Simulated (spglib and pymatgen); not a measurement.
Space group Cmmm (No. 65); a = 5.2138 Å, b = 8.2340 Å, c = 3.9495 Å, α = β = γ = 90.00°

```csv
atom,site,symmetry,x,y,z
La,2a,mmm,0.0000,0.0000,0.0000
Si,2c,mmm,0.0000,0.5000,0.5000
Ni,4i,m2m,0.0000,0.3425,0.0000
Ni,4f,..2/m,0.2500,0.2500,0.5000
```

Problem. Generate every atomic position in the conventional cell.

Solution. 12 atoms, in fractional coordinates:

| atom | x | y | z |
|---|---|---|---|
| La | 0.0000 | 0.0000 | 0.0000 |
| La | 0.5000 | 0.5000 | 0.0000 |
| Si | 0.0000 | 0.5000 | 0.5000 |
| Si | 0.5000 | 0.0000 | 0.5000 |
| Ni | 0.0000 | 0.3425 | 0.0000 |
| Ni | 0.0000 | 0.6575 | 0.0000 |
| Ni | 0.5000 | 0.1575 | 0.0000 |
| Ni | 0.5000 | 0.8425 | 0.0000 |
| Ni | 0.2500 | 0.2500 | 0.5000 |
| Ni | 0.2500 | 0.7500 | 0.5000 |
| Ni | 0.7500 | 0.2500 | 0.5000 |
| Ni | 0.7500 | 0.7500 | 0.5000 |

The structure is the DFT-relaxed one (GGA, GGA+U or r2SCAN) of Materials Project entry mp-1071627. By spglib and pymatgen, symprec 0.01 Å.
